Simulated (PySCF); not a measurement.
Gas-phase reaction: 2 AlCl3.H2O = 2 AlCl2OH + H2 + 2 Cl

Energies from PySCF, thermal terms from the rigid-rotor harmonic-oscillator model, ideal gas at 1 bar. † marks an energy on the PBE0/def2-TZVP geometry and frequencies; other levels use their own. CCSD(T) freezes the core. 6-31G* has spherical d functions here. Open shells (unrestricted): Cl (multiplicity 2); the rest are closed-shell singlets. Spin-orbit splitting is ignored; it lowers the true energy and changes the entropy of Cl. B3LYP is the form with VWN-RPA correlation. Adducts (AlCl3.H2O) have no counterpoise correction, and HF, PBE, BLYP, B3LYP and PBE0 lack dispersion. AlCl3.H2O, AlCl2OH: computed as isolated molecules; such fragments, hydroxides, amides, oligomers or adducts are transient or little studied in the gas. CCSD(T) isn't extrapolated to the basis-set limit.

B3LYP/def2-TZVP† gives ΔH°(298 K) = 614 kJ.

Task: What do B3LYP/6-31G*, CCSD(T)/def2-SVP†, PBE/def2-TZVP† give?

Result: B3LYP/6-31G*: 633 kJ; CCSD(T)/def2-SVP†: 668 kJ; PBE/def2-TZVP†: 666 kJ. For scale, ΔH°(298 K) is 614 kJ at this level, 689 kJ at ωB97M-V/def2-TZVP†, and runs from 510 to 810 kJ over the 20 levels computed.
